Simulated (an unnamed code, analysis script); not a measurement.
```xyz
5
Lattice="-3.246 3.246 2.015 3.246 -3.246 2.015 3.246 3.246 -2.015" Properties=species:S:1:pos:R:3 pbc="T T T" subject="Fixed-spin-moment curve of VAu4" method="PBEsol, PAW set soft_1 (files made for PBE); collinear runs at fixed total moment and in a field on the spins (and 4 further levels or steps)" program="unnamed code and analysis script 1" settings_of_one_run="cutoff 420 eV, 11×11×11 k-mesh, Fermi-Dirac occupations, smearing width 0.05 eV" notes="In doubt: the program’s search for lower states was switched off, so a lower magnetic state than those reached may exist." state_of_the_free_run="ferromagnetic" net_moment_of_the_free_run="1.91 μB" energy_of_the_free_run_from_the_state_without_spin="-277 meV a cell" lowest_of_the_fixed_moments_tried="M = 1.927 μB, -277 meV" dm_db_between_0_and_300_t="0.153 μB a cell per 1000 T"
V     0.000    0.000    0.000
Au    1.329    3.917    0.000
Au    1.917   -0.671    2.015
Au    2.574    1.329    0.000
Au    0.671    1.917    2.015
```

Wall times in the study that this comes from, which may hold more runs than are used here (unnamed code, VAu4, 5 atoms, cutoff 420 eV), on shared hosts:

| run | level | k-mesh | hardware | runs | wall time |
| --- | --- | --- | --- | --- | --- |
| SCF | PBEsol, spin-polarised | 10×10×10 | 1 thread of Intel Xeon at 2.50GHz (Skylake/Cascade Lake) | 1 | 5.9 min |
| SCF, from a saved state | PBEsol, spin-polarised | 11×11×11 | 2 threads of Intel Xeon at 2.50GHz (Skylake/Cascade Lake) | 1 | 99 s |
| SCF | PBEsol | 11×11×11 | 1 thread of Intel Xeon at 2.50GHz (Skylake/Cascade Lake) | 2 | 1.9 to 2.1 min each |
| SCF | PBEsol, spin-polarised | 11×11×11 | 1 thread of Intel Xeon at 2.50GHz (Skylake/Cascade Lake) | 13 | 3.5 to 5.6 min each |

Each time is that of one step. Some steps read the files of earlier runs, which need not all be listed here.

[Logs and program files are shortened in this print: banners, set-up blocks, solver, clock and traceback lines can be left out without a mark of their own.]

[Logs are printed without paths, hosts, clocks, repeated set-up lines and the standing remarks that a program may print on its own settings, such as how far it seeks lower states.]

[Hosts, paths, dates, database ids (printed as entryN), source tags and the programs' standing remarks are cut or masked in the printed files.]
